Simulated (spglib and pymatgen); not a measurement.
```cif
data_Gd4Pd4
_chemical_formula_sum 'Gd4 Pd4'
_space_group_name_H-M_alt 'Cmcm'
_space_group_IT_number 63
_space_group_name_Hall '-C 2c 2'
_cell_length_a 3.79312
_cell_length_b 10.68673
_cell_length_c 4.51774
_cell_angle_alpha 90.000
_cell_angle_beta 90.000
_cell_angle_gamma 90.000
loop_
_atom_site_label
_atom_site_type_symbol
_atom_site_symmetry_multiplicity
_atom_site_Wyckoff_symbol
_atom_site_fract_x
_atom_site_fract_y
_atom_site_fract_z
_atom_site_occupancy
Gd1 Gd 4 c 0.00000 0.13799 0.25000 1
Pd1 Pd 4 c 0.00000 0.41437 0.25000 1
```

Q: Compute the powder pattern for Cu Kα1 radiation (λ = 1.54056 Å).

A: Simulated powder pattern, Cu Kα1, λ = 1.54056 Å (kinematic, ideal powder, no thermal factors, no anomalous dispersion; the 30 strongest lines at most, above 1 %, up to 2θ = 90°):

```csv
2θ (°),I/Imax (%),hkl
16.58,3.2,(020)
25.80,8.3,(021)
31.90,100,(111)
33.51,31,(040)
34.51,22,(130)
39.14,19,(041)
39.88,31,(002)
40.02,63,(131)
47.93,18,(200)
53.05,17,(042)
53.16,7.4,(151)
53.74,12,(132)
55.22,2.5,(221)
55.40,5.6,(061)
59.75,11,(240)
63.53,8.6,(241)
64.05,15,(202)
65.90,11,(170)
67.43,11,(113)
69.50,3.1,(171)
71.91,2.9,(043)
72.50,10,(133)
73.93,5.2,(081)
74.26,12,(242)
76.24,4.4,(261)
79.10,7.2,(311)
79.87,13,(172)
82.27,2.2,(153)
83.91,7.1,(331)
86.00,3.4,(004)
```

Structure: Materials Project mp-11427, relaxed with DFT. By spglib and pymatgen, symprec 0.01 Å.
